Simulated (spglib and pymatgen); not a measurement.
Simulated powder pattern, Co Kα, λ = 1.79026 Å (kinematic, ideal powder, no thermal factors, no anomalous dispersion; the 14 strongest lines at most, above 1 %, up to 2θ = 90°):

```json
[
 {"2θ (°)": "21.22", "I/Imax (%)": "100"},
 {"2θ (°)": "41.95", "I/Imax (%)": "26"},
 {"2θ (°)": "41.98", "I/Imax (%)": "13"},
 {"2θ (°)": "43.21", "I/Imax (%)": "4.9"},
 {"2θ (°)": "43.87", "I/Imax (%)": "8.8"},
 {"2θ (°)": "50.88", "I/Imax (%)": "48"},
 {"2θ (°)": "50.95", "I/Imax (%)": "24"},
 {"2θ (°)": "55.77", "I/Imax (%)": "8.9"},
 {"2θ (°)": "67.50", "I/Imax (%)": "9.0"},
 {"2θ (°)": "74.32", "I/Imax (%)": "6.6"},
 {"2θ (°)": "74.42", "I/Imax (%)": "13"},
 {"2θ (°)": "75.31", "I/Imax (%)": "6.6"},
 {"2θ (°)": "75.33", "I/Imax (%)": "13"},
 {"2θ (°)": "79.27", "I/Imax (%)": "4.6"}
]
```

Question: To which candidate does the pattern belong?
A. Li4CoRuO6, C2 (No. 5), a = 5.0476 Å, b = 8.7387 Å, c = 5.0927 Å, α = γ = 90.00°, β = 109.35°
B. Li2FeO2F, P-3m1 (No. 164), a = b = 2.9674 Å, c = 14.4911 Å, α = β = 90.00°, γ = 120.00°
C. Li3Fe2CoO6, C2/m (No. 12), a = 5.0745 Å, b = 8.7913 Å, c = 5.1455 Å, α = γ = 90.00°, β = 109.10°
D. Li2CrFeO4, P2/m (No. 10), a = 5.1540 Å, b = 2.9743 Å, c = 5.1673 Å, α = γ = 90.00°, β = 109.51°

Answer: C, Li3Fe2CoO6, C2/m (No. 12), a = 5.0745 Å, b = 8.7913 Å, c = 5.1455 Å, α = γ = 90.00°, β = 109.10°

Other candidates: Li2CrFeO4, DFT-relaxed, Materials Project mp-755048; Li2FeO2F, DFT-relaxed, Materials Project mp-754758; Li4CoRuO6, DFT-relaxed, Materials Project mp-1222544.

Coordinates from mp-1222513 of the Materials Project (computed, not measured). Analysis: spglib and pymatgen, 0.01 Å.
